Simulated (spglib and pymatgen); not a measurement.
# Ba2PrIrO6: a form to analyse

Here is the system:

```cif
data_Ba2IrO6Pr
_chemical_formula_sum 'Ba2 Pr1 Ir1 O6'
_space_group_name_H-M_alt 'P 1'
_space_group_IT_number 1
_cell_length_a 6.06361
_cell_length_b 6.06361
_cell_length_c 6.06361
_cell_angle_alpha 60.000
_cell_angle_beta 60.000
_cell_angle_gamma 60.000
loop_
_space_group_symop_operation_xyz
  'x, y, z'
loop_
_atom_site_label
_atom_site_type_symbol
_atom_site_fract_x
_atom_site_fract_y
_atom_site_fract_z
_atom_site_occupancy
Ba1 Ba 0.25000 0.25000 0.25000 1
Ba2 Ba 0.75000 0.75000 0.75000 1
Pr1 Pr 0.00000 0.00000 0.00000 1
Ir1 Ir 0.50000 0.50000 0.50000 1
O1 O 0.72968 0.27032 0.72968 1
O2 O 0.27032 0.72968 0.27032 1
O3 O 0.72968 0.27032 0.27032 1
O4 O 0.27032 0.72968 0.72968 1
O5 O 0.72968 0.72968 0.27032 1
O6 O 0.27032 0.27032 0.72968 1
```

Question: Determine the space group and list the independent atoms.

Answer: Cubic, point group m-3m, Pearson symbol cF40; the primitive cell holds 10 atoms. Sites, in one of the equivalent choices of origin:

Space group Fm-3m (No. 225); a = b = c = 8.5752 Å, α = β = γ = 90.00°

```tsv
atom	site	symmetry	x	y	z
Ba	8c	-43m	0.2500	0.2500	0.2500
Pr	4a	m-3m	0.0000	0.0000	0.0000
Ir	4b	m-3m	0.5000	0.5000	0.5000
O	24e	4m.m	0.0000	0.0000	0.2703
```

Coordinates from mp-6135 of the Materials Project (computed, not measured). (spglib and pymatgen; tolerance 0.01 Å.)
